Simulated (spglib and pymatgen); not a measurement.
Total pair distribution g(r) of the ideal crystal, all pairs weighted alike, broadened by a Gaussian of σ = 0.08 Å:

```
r (Å) | g(r)
      0.7 |  0.00
      0.8 | # 0.06
      0.9 | ########## 0.86
      1.0 | ############################## 2.68
      1.1 | ##################### 1.85
      1.2 | ### 0.29
      1.3 |  0.04
      1.4 | #### 0.34
      1.5 | ############ 1.05
      1.6 | ################# 1.54
      1.7 | ################### 1.71
      1.8 | ############### 1.34
      1.9 | ##### 0.48
      2.0 | # 0.05
      2.1 |  0.00
      2.2 |  0.04
      2.3 | #### 0.32
      2.4 | ###### 0.57
      2.5 | ###### 0.58
      2.6 | ############ 1.10
      2.7 | ################# 1.51
      2.8 | ############# 1.19
      2.9 | ########## 0.88
      3.0 | ####### 0.63
      3.1 | ###### 0.52
      3.2 | ########## 0.90
      3.3 | ################## 1.59
      3.4 | ################## 1.63
      3.5 | ################ 1.43
      3.6 | ################ 1.40
      3.7 | ################# 1.54
      3.8 | ############### 1.32
      3.9 | ########## 0.93
      4.0 | ########## 0.87
      4.1 | ######## 0.73
      4.2 | ###### 0.55
      4.3 | ######## 0.72
      4.4 | ########### 0.95
      4.5 | ########### 0.99
      4.6 | ########## 0.85
      4.7 | ######### 0.85
      4.8 | ########## 0.93
      4.9 | ######### 0.83
      5.0 | ######## 0.69
      5.1 | ######## 0.67
      5.2 | ########## 0.87
      5.3 | ########### 1.03
      5.4 | ########### 0.99
      5.5 | ########### 0.97
      5.6 | ############# 1.17
      5.7 | ############## 1.29
      5.8 | ############## 1.24
      5.9 | ############### 1.35
      6.0 | ############## 1.24
```

### Question
To which candidate does the pair distribution belong?
(A) CsH3(SeO3)2, P1 (No. 1), a = 5.9566 Å, b = 6.7307 Å, c = 9.5225 Å, α = 92.15°, β = 105.61°, γ = 91.49°
(B) BiH(SeO3)2, Cc (No. 9), a = 5.7146 Å, b = 7.2671 Å, c = 16.4545 Å, α = γ = 90.00°, β = 90.20°
(C) Cs3H(SeO4)2, P2₁/m (No. 11), a = 8.7289 Å, b = 6.5020 Å, c = 11.0560 Å, α = γ = 90.00°, β = 111.80°

### Answer
A, CsH3(SeO3)2, P1 (No. 1), a = 5.9566 Å, b = 6.7307 Å, c = 9.5225 Å, α = 92.15°, β = 105.61°, γ = 91.49°

Other candidates: BiH(SeO3)2, DFT-relaxed, Materials Project mp-1106073; Cs3H(SeO4)2, DFT-relaxed, Materials Project mp-1181702.

Coordinates from mp-1228884 of the Materials Project (computed, not measured). Worked out with spglib and pymatgen to 0.01 Å.
